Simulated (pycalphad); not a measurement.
Computed with pycalphad from the COST 507 light-alloy database (1999), at 1 atm. The database dates from 1999; later assessments differ in places, in temperatures and in the compounds included. Phase fractions are per mole of atoms. Kinetics are ignored, which matters at the lower temperatures.

Task: Give the equilibrium state of Zr-0.3881Al (wt.%) at 500 K.

Result: 
```
T = 500.00 K, P = 101325 Pa, N = 1 mol of atoms
G = -22325 J/mol, H = 4211 J/mol, S = 53.07 J/(mol K)  (SER reference)
chemical potentials (J/mol): Zr -21140, Al -112286
phase             fraction      x(Zr)      x(Al)
HCP_A3              0.9801     0.9918     0.0082
ALZR3               0.0199     0.7500     0.2500
```

Task: Give the equilibrium state of Zr-0.3881Al (wt.%) at 2075 K.

Result: 
```
T = 2075.00 K, P = 101325 Pa, N = 1 mol of atoms
G = -151287 J/mol, H = 57747 J/mol, S = 100.74 J/(mol K)  (SER reference)
chemical potentials (J/mol): Zr -150254, Al -229703
phase             fraction      x(Zr)      x(Al)
BCC_A2              0.9793     0.9876     0.0124
LIQUID              0.0207     0.9577     0.0423
```

Database names, with the compositions (at.%) that they take in these runs: ALZR3: Zr 75 Al 25. BCC_A2 is bcc; HCP_A3 is hcp.
